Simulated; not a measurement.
# Meshes and cutoff for the phonons of BaAlPb (built on the sites of a database entry of BaAlGe)

Wanted: convergence of the phonons of BaAlPb (built on the sites of a database entry of BaAlGe) against cost.

Main program and level: unnamed code; DFT LDA, scalar-relativistic, plane waves, PAW.

The structure was built from a prototype and need not be the compound's stable phase.

## Step 1: Set-up

Symmetry: P-6m2, No. 187, hexagonal system. Conventional cell: a = 4.676 Å, b = 4.676 Å, c = 4.972 Å, α = 90.00°, β = 90.00°, γ = 120.00°. Nearest to Ba lie 6 Pb at 3.67 Å and 6 Al at 3.67 Å. Nearest to Al lie 3 Pb at 2.70 Å and 6 Ba at 3.67 Å. Nearest to Pb lie 3 Al at 2.70 Å and 6 Ba at 3.67 Å. Farther neighbours are not listed.

## Step 2: Tight relaxation

Phonons need a cell at rest on their own settings, so the relaxation is repeated with tight tolerances on forces and stress, using the mesh and the filling of the phonon run that follows.

Input file input.yaml:

```yaml
crystal:
  lattice:
    - [4.6758578311, -3.0211e-06, 0.0]
    - [-2.3379262992, 4.0494131768, 0.0]
    - [0.0, 0.0, 4.9716626409]
  atoms:
    - { symbol: Ba, position: [0.0, 0.0, 0.0] }
    - { symbol: Al, position: [0.6666666667, 0.3333333333, 0.5] }
    - { symbol: Pb, position: [0.3333333333, 0.6666666667, 0.5] }
kpoints:
  mp_grid: { grid: [12, 12, 8] }
hamiltonian:
  xc: lda
scf:
  occupations: { method: methfessel_paxton, width: 0.2 }
output:
  forces: true
  stress: true
  eigenvalues: true
relax:
  adjacent_minimum: "off"
  f_tol: 0.001
  max_steps: 60
  cell: { stress_tol: 0.01 }
```

Command:

```
$ dft run input.yaml --threads 8 --pin off --max-ram 14336MiB --backend cpu --events-out ev --progress --plain --runs-dir out
```

Numbers of over 12 decimals in the logs are rounded to 6 here.

What it wrote:

```text
Engine: dft, aarch64-unknown-linux-gnu
Pseudopotentials: kind: paw
Pseudopotential: Ba, paw, valence charge 10, recommended cutoff 420 eV (normal), Ba.paw
Pseudopotential: Al, paw, valence charge 3, recommended cutoff 420 eV (normal), Al.paw
Pseudopotential: Pb, paw, valence charge 14, recommended cutoff 420 eV (normal), Pb.paw
Functional definition: SPW92
  exchange = slater_x
[...]
F+E_penalty+E_count = -17895.94442565 eV   max|allowed force component| = 5.667e-17 eV/Å   (the final SCF, on the basis selected at the relaxed cell)
  cell:  # Å, volume = 94.1747 Å³
    - [4.676665, -3.0216215973398537e-6, 0]
    - [-2.338330, 4.050112, 0]
    - [0, 0, 4.972000]
  atoms:
    - { symbol: Ba, position: [0, 0, 0] }
    - { symbol: Al, position: [0.666667, 0.333333, 0.5] }
    - { symbol: Pb, position: [0.333333, 0.666667, 0.5] }
[key lines of the parts left out:]
SCF converged after 7 iterations
Free energy (F): -17895.944426 eV
Fermi energy:    8.514847 eV
P = ⅓ Tr σ = 0.0001 GPa (0.001 kbar)
```

It took 6.7 s on 8 threads of Arm Neoverse V2, shared host; peak memory 0.54 GiB.

Little changed from the start: no atom moved by 0.005 Å and no cell edge by 0.1 %.

This step gave:

| Property | Result |
| --- | --- |
| pressure | 1.13e-4 GPa |
| volume per atom | 31.39 Å³ |
| gap on the k-mesh | 0 eV |

The forces vanish by symmetry and the pressure is 0.000 GPa, within the tolerances set. The cell now holds 31.39 Å³/atom.

## Step 3: Phonons on a q mesh

Stability and thermal properties need the whole zone. Linear response on a 3×3×2 q mesh gives force constants as far as a supercell of that size would.

Input file input.yaml:

```yaml
crystal:
  lattice:
    - [4.6766645415, -3.0216e-06, 0.0]
    - [-2.3383296539, 4.0501118087, 0.0]
    - [0.0, 0.0, 4.9719999383]
  atoms:
    - { symbol: Ba, position: [0.0, 0.0, 0.0] }
    - { symbol: Al, position: [0.6666666667, 0.3333333333, 0.5] }
    - { symbol: Pb, position: [0.3333333333, 0.6666666667, 0.5] }
kpoints:
  mp_grid: { grid: [12, 12, 8] }
hamiltonian:
  xc: lda
scf:
  occupations: { method: methfessel_paxton, width: 0.2 }
output:
  eigenvalues: true
phonons:
  method: dfpt
  qmesh: [3, 3, 2]
  temperatures: { t_max: 1000, t_step: 50 }
  qpath:
    path:
      - [[0.0, 0.0, 0.0], [0.5, 0.0, 0.0], [0.33333333, 0.33333333, 0.0], [0.0, 0.0, 0.0], [0.0, 0.0, 0.5], [0.5, 0.0, 0.5], [0.33333333, 0.33333333, 0.5], [0.0, 0.0, 0.5]]
      - [[0.5, 0.0, 0.5], [0.5, 0.0, 0.0]]
      - [[0.33333333, 0.33333333, 0.5], [0.33333333, 0.33333333, 0.0]]
    npoints: 10
```

What it wrote:

```text
[...]
Crystal: 3 atoms, lattice volume = 94.175 Å³
Basis set: ecut = 420 eV, 1883 PW (Γ), exchange–correlation on 64×64×72 points (8 copies of the dense FFT grid, shifted against one another)
Bands: 18, of which v1, the nominal top of the filled ones, is band 14 counted from 1 (13 counted from 0)
Symmetry: 12 space group operations
k-points: 95 of 1152 (time reversal used)
[...]
SCF iter   1: F=—  HF=-17895.949896 eV  |F-HF|=—  |Δ(HF+E_count)|=         —  Δρ=3.74e-3  dr2=1.42e-2  ethr=1.77e-3  ⟨swp⟩=7.5  Hψ=10418  notcnv=0
[...]
SCF iter  10: F=-17895.944427 eV  HF=-17895.944427 eV  |F-HF|=3.64e-12  |Δ(HF+E_count)|=  1.46e-11  S|Δr|=    0.00e0  Δρ=6.12e-8  dr2=2.54e-12  ethr=1.00e-12  ⟨swp⟩=6.6  Hψ=9463  notcnv=0
SCF 1 converged in 10 iterations: F = -17895.944427 eV  dr2 = 2.54e-12
[...]
phonons: the bands overlap, so this run is a metal and interpolates without the dipole-dipole term. If the crystal is really an insulator or semiconductor, its LO-TO splitting is missing
NSCF: frozen V_eff on 95 k-points
[...]
DFPT response loops at q = (0, 0, 0) (fractional): preconditioner auto → Kerker (q_TF=auto, 2.215 Å⁻¹) (partly filled bands, converged f_vac=0.000); β = 1.00, the filter's whole step (`scf.mixing.beta` (0.50) is not read by the response loops under this deck's `scf.mixing.preconditioner`; to damp them name `kerker` or `kerker_dos`, under which they read `scf.mixing.beta`, and type it under 1.00, their step now; both keys bind the ground state too); Broyden in place of MSR1
[...]
SCF converged after 10 iterations
[...]
Free energy (F): -17895.944427 eV
[...]
Internal energy: -17895.945139 eV  (E = F + TS)
E sigma→0 (E₀):  -17895.944605 eV
Entropy (-TS):   0.000713 eV (0.238 meV/atom)
Fermi energy:    8.514847 eV
[...]
--- Band table (eV; the first three rows and the last of 95) ---
  k-point 0: bands = [... 10 lower, 7.3563, 7.3563, 7.3684, 7.5966, 8.7022, 11.1606, 11.1606, 11.8845]
  k-point 1: bands = [... 10 lower, 6.8308, 7.4100, 7.4100, 7.6317, 9.1982, 10.6297, 10.6297, 12.0576]
  k-point 2: bands = [... 10 lower, 6.0021, 7.5519, 7.5519, 7.7600, 10.0112, 10.0581, 10.0581, 11.4083]
  k-point 94: bands = [... 10 lower, 2.8871, 5.8497, 7.4491, 8.0619, 11.1080, 11.4822, 12.1605, 12.7866]
--- Phonons (Γ-DFPT): 6 representative perturbations + reference (Σ response iterations 18) ---
  ASR residual: 6.939e-5 → 0.000e0 eV/Å²; symmetrization residual: 4.254e-6 eV/Å²
  ASR residual per site (eV/Å²): 1.86e-5 2.88e-6 6.94e-5
  Γ frequencies (cm⁻¹): -60.35 0.00 0.00 0.00 88.17 88.17 102.54 282.27 282.27
--- Phonons (arbitrary-q DFPT): 6 irreducible q on the 3×3×2 mesh ---
  q = [0.0000, 0.0000, 0.0000] (star 1, of the zone-centre solve; hermiticity 5.53e-7, symmetrization 2.75e-7): -60.35 -0.00 -0.00 0.00 88.17 88.17 102.54 282.27 282.27
  q = [0.0000, 0.0000, -0.5000] (star 1, 6 solved perturbations in 1395 linear systems a pass and spin channel, the states on 370 of 1152 k-point pairs; hermiticity 5.29e-7, symmetrization 2.00e-7): -83.50 53.08 53.08 66.18 76.34 76.34 92.36 282.32 282.32
[...]
sum rule: each row above includes the acoustic sum rule's correction from the zone centre's row sums; it moved no ω² by more than (0.30 cm⁻¹)²
  mesh force constants: q→R imaginary residual 0.00e0; ASR residual 6.939e-5 → 0.000e0 eV/Å²; symmetrization residual 2.665e-15 eV/Å²
  interpolated dispersion: 93 rows × 9 modes
  density of states and harmonic sums: on the 15×15×14 q-mesh, interpolated from the force constants of a 3×3×2 supercell (no non-analytic term)
  largest difference from the sums on the solved wave vectors: F 4.87e-2 eV, S 6.30e-5 and C_V 1.43e-5 eV/K
  zero-point energy: 0.060225 eV/cell   skipped modes (ω ≤ 0): 219, of them read as no rigid motion or as one in doubt: 216 (1.000e0 modes/cell left out, lowest -95.07 cm⁻¹)   left out of the sums: 1.11e-1 of the cell's modes: C_V's classical limit lies that fraction below 3 k_B per atom; for a crystal, a wire or a layer, F and S can be off by more, and a phonons.interpolated_qmesh denser along its periods is the remedy for the sampling
```

Run time: 5.9 min. Hardware: 8 threads; peak memory 3.2 GiB; 46 min of CPU time.

Reading the cycles: dr2 is the Hartree energy of the density residual (eV), the measure of convergence; HF is the Harris–Foulkes estimate of the energy, which meets the free energy F at convergence.

Numbers from this step:

| Quantity | Value |
| --- | --- |
| sum-rule residual before enforcement | 6.94e-5 eV/Å² |
| lowest frequency on the path | -95.07 cm⁻¹ |
| point group | -6m2 |
| highest frequency on the path or at a solved wavevector | 282.3 cm⁻¹ |
| highest optical mode at the zone centre (no LO-TO term) | 282.3 cm⁻¹ |
| lowest optical zone-centre mode | -60.35 cm⁻¹ |
| lowest mode on the q mesh (acoustic modes at Γ apart) | -95.07 cm⁻¹ |

Frequencies (cm⁻¹) solved at each irreducible wavevector; negative means imaginary. Frequencies by wavevector, by row:

```
q in reciprocal lattice units  star  mode 1  mode 2  mode 3  mode 4  mode 5  mode 6  mode 7  mode 8  mode 9
                        0 0 0     1   -60.4       0       0       0    88.2    88.2   102.5   282.3   282.3
                     0 0 -0.5     1   -83.5    53.1    53.1    66.2    76.3    76.3    92.4   282.3   282.3
                   0 0.3333 0     6   -62.5    44.9    45.6    73.1    80.3      89    93.5   276.8   276.9
                0 0.3333 -0.5     6   -93.2    39.6    56.5    73.4    73.6    78.7   101.6   274.5   275.5
              0.3333 0.3333 0     2   -44.9    36.6    61.7      63    70.7    86.7   102.9   264.3   273.3
           0.3333 0.3333 -0.5     2   -95.1    27.4    60.3      78    84.5    89.2    98.8   270.1   275.5
```

Interpolated from a 3×3×2 q mesh. Phonon branches along the path, in cm⁻¹:

```
    point  branch 1  branch 2  branch 3  branch 4  branch 5  branch 6  branch 7  branch 8  branch 9
        Γ       -60         0         0         0        88        88       102       282       282
  halfway       -64        38        39        65        84        85        98       279       280
        M       -57        48        51        71        76        88       100       273       274
  halfway       -53        44        54        69        73        88       101       268       274
        K       -45        37        62        63        71        87       103       264       273
  halfway       -63        41        43        72        81        86        96       277       279
        Γ       -60         0         0         0        88        88       102       282       282
  halfway       -72        34        34        44        84        84        99       282       282
        A       -84        53        53        66        76        76        92       282       282
  halfway       -91        48        56        67        73        78        99       277       278
        L       -94        28        56        75        79        80       104       273       274
  halfway       -95        28        58        76        82        83       102       271       275
        H       -95        27        60        78        84        89        99       270       276
  halfway       -92        44        58        70        74        79       100       275       277
        A       -84        53        53        66        76        76        92       282       282
jump to L       -94        28        56        75        79        80       104       273       274
  halfway       -77        36        53        75        75        84       103       273       273
        M       -57        48        51        71        76        88       100       273       274
jump to H       -95        27        60        78        84        89        99       270       276
  halfway       -75        32        62        70        78        88       101       267       274
        K       -45        37        62        63        71        87       103       264       273
```

The phonon branches as a text plot (rows in cm⁻¹):

```
    274 |********************************************************
    259 |          **                                         ***
    243 |
    227 |
    212 |
    196 |
    180 |
    164 |
    149 |
    133 |
    117 |
    101 |************** *********   ****************  ***********
     86 |****************************************** *************
     70 |   *************        ************ *******************
     54 |  *  ********** *      ******************************* *
     39 |  ***    ******* *   ***     **       ***     ***    ***
     23 | *              *** **         *******       *     **
      7 |*                 ***
     -9 |
    -24 |
    -40 |          **                                           *
    -56 |*** ******  *********                            **   *
    -72 |   *                 ***                       **    *
    -87 |                        ***********************    **
         Γ      M   K       Γ     A      L   H      A|L   M|H   K
```

Symmetry leaves 6 wavevectors to solve. The lowest mode among them, the acoustic zeros apart, lies at q = (0.333, 0.333, -0.5) and is imaginary, 95.1i cm⁻¹, so the energy falls along it.

## Step 4: Another q mesh, q mesh 2×2×1

The q mesh is changed to 2×2×1, to see how far the force constants must reach.

input.yaml: that of step 3 with these lines changed.

```diff
@@ -19,3 +19,3 @@
   method: dfpt
-  qmesh: [3, 3, 2]
+  qmesh: [2, 2, 1]
   temperatures: { t_max: 1000, t_step: 50 }
```

What it wrote:

```text
[...]
Crystal: 3 atoms, lattice volume = 94.175 Å³
Basis set: ecut = 420 eV, 1883 PW (Γ), exchange–correlation on 64×64×72 points (8 copies of the dense FFT grid, shifted against one another)
Bands: 18, of which v1, the nominal top of the filled ones, is band 14 counted from 1 (13 counted from 0)
Symmetry: 12 space group operations
k-points: 95 of 1152 (time reversal used)
[...]
SCF iter   1: F=—  HF=-17895.949896 eV  |F-HF|=—  |Δ(HF+E_count)|=         —  Δρ=3.74e-3  dr2=1.42e-2  ethr=1.77e-3  ⟨swp⟩=7.5  Hψ=10418  notcnv=0
[...]
SCF iter  10: F=-17895.944427 eV  HF=-17895.944427 eV  |F-HF|=3.64e-12  |Δ(HF+E_count)|=  1.46e-11  S|Δr|=    0.00e0  Δρ=6.12e-8  dr2=2.54e-12  ethr=1.00e-12  ⟨swp⟩=6.6  Hψ=9463  notcnv=0
SCF 1 converged in 10 iterations: F = -17895.944427 eV  dr2 = 2.54e-12
[...]
SCF converged after 10 iterations
[...]
Free energy (F): -17895.944427 eV
[...]
Internal energy: -17895.945139 eV  (E = F + TS)
E sigma→0 (E₀):  -17895.944605 eV
Entropy (-TS):   0.000713 eV (0.238 meV/atom)
Fermi energy:    8.514847 eV
[...]
--- Band table (eV; the first three rows and the last of 95) ---
  k-point 0: bands = [... 10 lower, 7.3563, 7.3563, 7.3684, 7.5966, 8.7022, 11.1606, 11.1606, 11.8845]
  k-point 1: bands = [... 10 lower, 6.8308, 7.4100, 7.4100, 7.6317, 9.1982, 10.6297, 10.6297, 12.0576]
  k-point 2: bands = [... 10 lower, 6.0021, 7.5519, 7.5519, 7.7600, 10.0112, 10.0581, 10.0581, 11.4083]
  k-point 94: bands = [... 10 lower, 2.8871, 5.8497, 7.4491, 8.0619, 11.1080, 11.4822, 12.1605, 12.7866]
[...]
ASR residual: 6.939e-5 → 0.000e0 eV/Å²; symmetrization residual: 4.254e-6 eV/Å²
  ASR residual per site (eV/Å²): 1.86e-5 2.88e-6 6.94e-5
  Γ frequencies (cm⁻¹): -60.35 0.00 0.00 0.00 88.17 88.17 102.54 282.27 282.27
--- Phonons (arbitrary-q DFPT): 2 irreducible q on the 2×2×1 mesh ---
[...]
interpolated dispersion: 93 rows × 9 modes
[...]
```

It took 82 s on 8 threads; peak memory 1.9 GiB.

This step gave:

- lowest mode on the q mesh (acoustic modes at Γ apart): -60.35 cm⁻¹
- highest frequency at a solved wavevector (no LO-TO term at Γ): 282.3 cm⁻¹

Frequencies (cm⁻¹) solved at each irreducible wavevector; negative means imaginary. Frequencies by wavevector, by row:

```
q in reciprocal lattice units  star  mode 1  mode 2  mode 3  mode 4  mode 5  mode 6  mode 7  mode 8  mode 9
                        0 0 0     1   -60.4       0       0       0    88.2    88.2   102.5   282.3   282.3
                     0 -0.5 0     3   -56.2    49.6      53    72.7    77.4    89.6   100.9   275.9   276.5
```

## Step 5: Another k mesh, k-mesh 4×4×2, q mesh 2×2×2

The k mesh is changed to 4×4×2 on a small fixed q mesh, to find the coarsest that serves.

input.yaml: that of step 4 with these lines changed.

```diff
@@ -10,3 +10,3 @@
 kpoints:
-  mp_grid: { grid: [12, 12, 8] }
+  mp_grid: { grid: [4, 4, 2] }
 hamiltonian:
@@ -19,3 +19,3 @@
   method: dfpt
-  qmesh: [2, 2, 1]
+  qmesh: [2, 2, 2]
   temperatures: { t_max: 1000, t_step: 50 }
```

What it wrote:

```text
[...]
Crystal: 3 atoms, lattice volume = 94.175 Å³
Basis set: ecut = 420 eV, 1883 PW (Γ), exchange–correlation on 64×64×72 points (8 copies of the dense FFT grid, shifted against one another)
Bands: 18, of which v1, the nominal top of the filled ones, is band 14 counted from 1 (13 counted from 0)
Symmetry: 12 space group operations
k-points: 8 of 32 (time reversal used)
[...]
SCF iter   1: F=—  HF=-17895.964926 eV  |F-HF|=—  |Δ(HF+E_count)|=         —  Δρ=4.02e-3  dr2=1.73e-2  ethr=1.77e-3  ⟨swp⟩=7.8  Hψ=859  notcnv=0
[...]
SCF iter   9: F=-17895.957910 eV  HF=-17895.957910 eV  |F-HF|=7.28e-12  |Δ(HF+E_count)|=  4.73e-11  S|Δr|=    0.00e0  Δρ=4.04e-8  dr2=1.95e-12  ethr=1.00e-12  ⟨swp⟩=5.6  Hψ=827  notcnv=0
SCF 1 converged in 9 iterations: F = -17895.957910 eV  dr2 = 1.95e-12
[...]
WARN: eigensolver did not converge in 4 slots of this pass, the one above among them; of largest residual over every band (k=5): 1 band(s) unlocked (lowest unlocked band 17, counted from 0; max residual 4.00e-5 eV among the unlocked bands, 4.00e-5 eV over every band); of lowest unlocked band (k=0): band 17
[...]
SCF converged after 9 iterations
[...]
Free energy (F): -17895.957910 eV
[...]
Internal energy: -17895.954235 eV  (E = F + TS)
E sigma→0 (E₀):  -17895.956991 eV
Entropy (-TS):   -0.003676 eV (-1.225 meV/atom)
Fermi energy:    8.468045 eV
[...]
--- Band table (eV; the first three rows and the last of 8) ---
  k-point 0: bands = [... 10 lower, 7.4193, 7.4241, 7.4241, 7.6222, 8.6764, 11.2365, 11.2365, 11.8650]
  k-point 1: bands = [... 10 lower, 5.1244, 7.8919, 7.8919, 8.0665, 9.6690, 9.6690, 10.5213, 10.5213]
  k-point 2: bands = [... 10 lower, 4.4812, 7.1180, 7.4298, 8.5033, 9.8098, 11.1926, 11.4558, 11.5304]
  k-point 7: bands = [... 10 lower, 3.3373, 6.0957, 7.0671, 8.0699, 10.4789, 12.0120, 12.3035, 12.3319]
[...]
ASR residual: 1.142e-5 → 0.000e0 eV/Å²; symmetrization residual: 3.930e-6 eV/Å²
  ASR residual per site (eV/Å²): 1.14e-5 5.13e-6 3.97e-6
  Γ frequencies (cm⁻¹): 0.00 0.00 0.00 51.87 85.47 85.47 107.84 284.52 284.52
--- Phonons (arbitrary-q DFPT): 4 irreducible q on the 2×2×2 mesh ---
[...]
interpolated dispersion: 93 rows × 9 modes
[...]
```

Run time: 14 s. Hardware: 8 threads; peak memory 0.57 GiB; 95 s of CPU time.

The run finished; it serves as a test, and its numbers are not taken as the result.

## Step 6: Another k mesh, k-mesh 6×6×4, q mesh 2×2×2

The k mesh is changed to 6×6×4 on a small fixed q mesh, to find the coarsest that serves.

input.yaml: that of step 5 with these lines changed.

```diff
@@ -10,3 +10,3 @@
 kpoints:
-  mp_grid: { grid: [4, 4, 2] }
+  mp_grid: { grid: [6, 6, 4] }
 hamiltonian:
```

What it wrote:

```text
[...]
Crystal: 3 atoms, lattice volume = 94.175 Å³
Basis set: ecut = 420 eV, 1883 PW (Γ), exchange–correlation on 64×64×72 points (8 copies of the dense FFT grid, shifted against one another)
Bands: 18, of which v1, the nominal top of the filled ones, is band 14 counted from 1 (13 counted from 0)
Symmetry: 12 space group operations
k-points: 21 of 144 (time reversal used)
[...]
SCF iter   1: F=—  HF=-17895.960809 eV  |F-HF|=—  |Δ(HF+E_count)|=         —  Δρ=3.61e-3  dr2=9.35e-3  ethr=1.77e-3  ⟨swp⟩=7.5  Hψ=2248  notcnv=0
[...]
SCF iter  10: F=-17895.956661 eV  HF=-17895.956661 eV  |F-HF|=3.64e-12  |Δ(HF+E_count)|=  3.64e-12  S|Δr|=    0.00e0  Δρ=1.34e-8  dr2=2.30e-13  ethr=1.00e-12  ⟨swp⟩=6.4  Hψ=1863  notcnv=0
SCF 1 converged in 10 iterations: F = -17895.956661 eV  dr2 = 2.30e-13
[...]
SCF converged after 10 iterations
[...]
Free energy (F): -17895.956661 eV
[...]
Internal energy: -17895.951666 eV  (E = F + TS)
E sigma→0 (E₀):  -17895.955412 eV
Entropy (-TS):   -0.004996 eV (-1.665 meV/atom)
Fermi energy:    8.419681 eV
[...]
--- Band table (eV; the first three rows and the last of 21) ---
  k-point 0: bands = [... 10 lower, 7.3715, 7.3715, 7.3799, 7.6037, 8.6973, 11.1761, 11.1761, 11.8798]
  k-point 1: bands = [... 10 lower, 6.0016, 7.5693, 7.5693, 7.7770, 10.0097, 10.0670, 10.0670, 11.3996]
  k-point 2: bands = [... 10 lower, 5.1395, 7.8153, 7.8153, 7.9996, 9.6299, 9.6299, 10.5747, 10.5747]
  k-point 20: bands = [... 10 lower, 2.9062, 5.8701, 7.4481, 8.0569, 11.1169, 11.4798, 12.1690, 12.7790]
[...]
ASR residual: 6.468e-6 → 0.000e0 eV/Å²; symmetrization residual: 3.977e-6 eV/Å²
  ASR residual per site (eV/Å²): 6.20e-6 4.73e-6 6.47e-6
  Γ frequencies (cm⁻¹): -66.21 0.00 0.00 0.00 88.03 88.03 98.59 281.36 281.36
--- Phonons (arbitrary-q DFPT): 4 irreducible q on the 2×2×2 mesh ---
[...]
interpolated dispersion: 93 rows × 9 modes
[...]
```

Run time: 32 s. Hardware: 8 threads; peak memory 0.72 GiB; 3.9 min of CPU time.

The run finished; it serves as a test, and its numbers are not taken as the result.

[end of part 1 of 3]

[Logs are printed without paths, hosts, clocks, repeated set-up lines and the standing remarks that a program may print on its own settings, such as how far it seeks lower states.]

[Hosts, paths, dates, database ids (printed as entryN), source tags and the programs' standing remarks are cut or masked in the printed files.]
